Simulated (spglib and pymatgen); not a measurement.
Space group P6₃/mmc (No. 194); a = 3.472 Å, b = 3.472 Å, c = 13.612 Å, α = 90.00°, β = 90.00°, γ = 120.00°

```json
[
 {"atom": "Cs", "site": "2d", "symmetry": "-6m2", "x": "0.6667", "y": "0.3333", "z": "0.2500"},
 {"atom": "Tm", "site": "2a", "symmetry": "-3m.", "x": "0.0000", "y": "0.0000", "z": "0.0000"},
 {"atom": "O", "site": "4f", "symmetry": "3m.", "x": "0.3333", "y": "0.6667", "z": "0.0809"}
]
```

Task: With the formal charges Cs +1, Tm +3, O -2, give the electrostatic site potentials and the Ewald energy per formula unit.

Result: Ewald energy -91.85 eV per CsTmO2 (-8862 kJ/mol). Potentials: Cs (2d) -8.58 V, Tm (2a) -30.98 V, O (4f) 20.55 V (zero of potential: the cell average). This is the point-charge term alone, without repulsion, polarisation or covalency.

Structure: Materials Project mp-753799, relaxed with DFT. Worked out with spglib and pymatgen to 0.01 Å.
